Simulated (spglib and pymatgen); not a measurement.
**Li₂In in Cmcm**

Space group Cmcm (No. 63); a = 4.6933 Å, b = 10.0597 Å, c = 4.6795 Å, α = β = γ = 90.00°

```csv
atom,site,symmetry,x,y,z
Li,4c,m2m,0.0000,0.2427,0.2500
Li,4c,m2m,0.0000,0.5895,0.2500
In,4c,m2m,0.0000,0.0873,0.7500
```

Task: Expand the sites to the full conventional cell.

Result: 12 atoms, in fractional coordinates:

```tsv
atom	x	y	z
Li	0.0000	0.2427	0.2500
Li	0.0000	0.7573	0.7500
Li	0.5000	0.2573	0.7500
Li	0.5000	0.7427	0.2500
Li	0.0000	0.4105	0.7500
Li	0.0000	0.5895	0.2500
Li	0.5000	0.0895	0.2500
Li	0.5000	0.9105	0.7500
In	0.0000	0.0873	0.7500
In	0.0000	0.9127	0.2500
In	0.5000	0.4127	0.2500
In	0.5000	0.5873	0.7500
```

Coordinates from mp-31324 of the Materials Project (computed, not measured). Worked out with spglib and pymatgen to 0.01 Å.
